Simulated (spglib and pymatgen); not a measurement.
**KAsO₃ in P-1**

Space group P-1 (No. 2); a = 7.560 Å, b = 7.563 Å, c = 10.320 Å, α = 85.73°, β = 68.75°, γ = 73.14°

```tsv
atom	site	symmetry	x	y	z
K	2i	1	0.0902	0.8950	0.1620
K	2i	1	0.7540	0.2379	0.5031
K	2i	1	0.7258	0.5402	0.1649
As	2i	1	0.5286	0.0190	0.1991
As	2i	1	0.2712	0.2638	0.4754
As	2i	1	0.1687	0.3590	0.2052
O	2i	1	0.5924	0.1391	0.7647
O	2i	1	0.2355	0.0393	0.8983
O	2i	1	0.5017	0.1272	0.3562
O	2i	1	0.4112	0.2121	0.1202
O	2i	1	0.1148	0.1401	0.5432
O	2i	1	0.3337	0.3821	0.5709
O	2i	1	0.1939	0.4276	0.3578
O	2i	1	0.9999	0.2467	0.2448
O	2i	1	0.1430	0.5409	0.1082
```

Expand the sites to the full conventional cell.

30 atoms, in fractional coordinates:

```
atom       x       y       z
----  ------  ------  ------
K     0.0902  0.8950  0.1620
K     0.9098  0.1050  0.8380
K     0.2460  0.7621  0.4969
K     0.7540  0.2379  0.5031
K     0.2742  0.4598  0.8351
K     0.7258  0.5402  0.1649
As    0.4714  0.9810  0.8009
As    0.5286  0.0190  0.1991
As    0.2712  0.2638  0.4754
As    0.7288  0.7362  0.5246
As    0.1687  0.3590  0.2052
As    0.8313  0.6410  0.7948
O     0.4076  0.8609  0.2353
O     0.5924  0.1391  0.7647
O     0.2355  0.0393  0.8983
O     0.7645  0.9607  0.1017
O     0.4983  0.8728  0.6438
O     0.5017  0.1272  0.3562
O     0.4112  0.2121  0.1202
O     0.5888  0.7879  0.8798
O     0.1148  0.1401  0.5432
O     0.8852  0.8599  0.4568
O     0.3337  0.3821  0.5709
O     0.6663  0.6179  0.4291
O     0.1939  0.4276  0.3578
O     0.8061  0.5724  0.6422
O     0.0001  0.7533  0.7552
O     0.9999  0.2467  0.2448
O     0.1430  0.5409  0.1082
O     0.8570  0.4591  0.8918
```

Coordinates from mp-1192552 of the Materials Project (computed, not measured). By spglib and pymatgen, symprec 0.01 Å.
